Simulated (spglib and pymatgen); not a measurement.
This cell was written in a non-standard basis with a shifted origin.

```
EuSbAu
1.0
    7.73618     8.10343    -3.56260
    1.63009     3.62444     2.50081
    0.07952    -0.63181     9.68014
Au Eu Sb
2 2 2
Cartesian
  5.28791   6.22269   5.51152
  2.45078   2.81219   7.89562
  6.88258   7.07278  -1.16815
  7.73739   8.56909   4.92233
  4.43310   4.72638  -0.57895
  3.22606   4.94031   4.30596
```

### Question
What is the symmetry of this crystal? Give space group, standard cell and sites.

### Answer
Hexagonal, point group 6/mmm, Pearson symbol hP6; the primitive cell holds 6 atoms. Sites, in one of the equivalent choices of origin:

Space group P6₃/mmc (No. 194); a = b = 4.696 Å, c = 8.489 Å, α = β = 90.00°, γ = 120.00°

```csv
atom,site,symmetry,x,y,z
Eu,2a,-3m.,0.0000,0.0000,0.0000
Sb,2c,-6m2,0.3333,0.6667,0.2500
Au,2d,-6m2,0.6667,0.3333,0.2500
```

Structure: Materials Project mp-22475, relaxed with DFT. Analysis: spglib and pymatgen, 0.01 Å.
